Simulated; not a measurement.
Species: sum formula HBOF, charge 0, multiplicity 2. It need not be the lowest isomer of its formula. SMILES: O[B]F
Geometry from a B3LYP-D3(BJ)/def2-TZVP optimisation:
```xyz
4

B     -0.2891     0.2478     0.3691
F     -0.9234    -0.5499    -0.4789
O      1.0299     0.4649     0.3508
H      1.5174    -0.0097    -0.3418
```
Charge 0, spin multiplicity 2.

Atomisation energy built up term by term with the program (kcal/mol; UHF references for open shells; valence terms freeze the core; atomic spin-orbit terms are left out). Basis-set limits of correlation are two-point, X^-3; Hartree-Fock from the larger set (for Q and 5 zeta extrapolated as (X+1)exp(-9√X)).

```tsv
term	basis	kcal/mol
Hartree-Fock	CBS(cc-pVQZ,cc-pV5Z)	?
CCSD correlation	CBS(cc-pVQZ,cc-pV5Z)	91.96
(T)	CBS(cc-pVQZ,cc-pV5Z)	?
CCSDT - CCSD(T)	cc-pVDZ	-0.01
core correlation	cc-pwCVTZ	1.59
scalar relativity (X2C)	cc-pVTZ-DK against cc-pVTZ	-0.53
sum: De		?
```

Question: Some entries are withheld; supply them.

Answer: 
- Hartree-Fock, kcal/mol: 283.92
- (T), kcal/mol: 7.80
- sum: De, kcal/mol: 384.7
